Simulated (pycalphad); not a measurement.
Effect of Ti content in Al-Ti

All values are pycalphad results on the COST 507 light-alloy database (1999) (1 atm), not direct measurements. The database dates from 1999; later assessments differ in places, in temperatures and in the compounds included. Amounts are mole fractions of atoms.

```json
[
 {"alloy": "Al-3.08Ti (at.%)", "liquidus (°C)": "1093", "first solid": "AL3M_D022", "solidus (°C)": "665", "phases at 627 °C": "FCC_A1 0.90, AL3M_D022 0.10"},
 {"alloy": "Al-12.33Ti (at.%)", "liquidus (°C)": "1292", "first solid": "AL3M_D022", "solidus (°C)": "665", "phases at 627 °C": "FCC_A1 0.52, AL3M_D022 0.48"},
 {"alloy": "Al-24.66Ti (at.%)", "liquidus (°C)": "1370", "first solid": "AL3M_D022", "solidus (°C)": "665", "phases at 627 °C": "AL3M_D022 0.99, FCC_A1 0.01"},
 {"alloy": "Al-36.99Ti (at.%)", "liquidus (°C)": "___", "first solid": "___", "solidus (°C)": "___", "phases at 627 °C": "___"}
]
```

Q: What belongs in the gaps?

A: 
- Al-36.99Ti (at.%), liquidus (°C): 1417
- Al-36.99Ti (at.%), first solid: ALTI
- Al-36.99Ti (at.%), solidus (°C): 1379
- Al-36.99Ti (at.%), phases at 627 °C: AL2TI 0.57, ALTI 0.43

Database names, with the compositions (at.%) that they take in these runs: AL3M_D022: Al 74 Ti 25; ALTI: Al 57-62 Ti 38-43; AL2TI: Al 67 Ti 33. FCC_A1 is fcc.
